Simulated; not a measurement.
Space group Cmcm (No. 63); a = 3.856 Å, b = 16.565 Å, c = 3.777 Å, α = 90.00°, β = 90.00°, γ = 90.00°

```
atom  site  symmetry       x       y       z
----  ----  --------  ------  ------  ------
Si      4c       m2m  0.0000  0.0427  0.7500
Si      4c       m2m  0.0000  0.2482  0.2500
Y       4c       m2m  0.0000  0.6067  0.2500
```

Decompose the zone-centre vibrations into irreducible representations and say which are IR or Raman active.

Point group mmm, 6 atoms in the primitive cell, 18 modes. Γ = 3Ag + 3B1g + 3B3g + 3B1u + 3B2u + 3B3u. Acoustic: B1u + B2u + B3u. IR active: 2B1u + 2B2u + 2B3u. Raman active: 3Ag + 3B1g + 3B3g. Silent: none. (Labels as in phonopy's character tables, standard setting.)

Which tensor components does the point group allow?


* **Point group**: mmm
* **Centre of inversion**: yes
* **Chiral (Sohncke) group**: no
* **Spontaneous polarisation**: forbidden
* **Dielectric tensor**: 3 independent; non-zero ε11, ε22, ε33
* **Piezoelectric tensor**: all zero
* **Elastic tensor**: 9 independent; non-zero C11, C12, C13, C22, C23, C33, C44, C55, C66

(Cartesian frame: a along x, b in the xy plane; Voigt indices.)

The structure was relaxed: PBE, not spin-polarised, no dispersion term. These elements were put into this structure type; it need not be a real phase. Analysis: spglib and pymatgen, 0.01 Å.
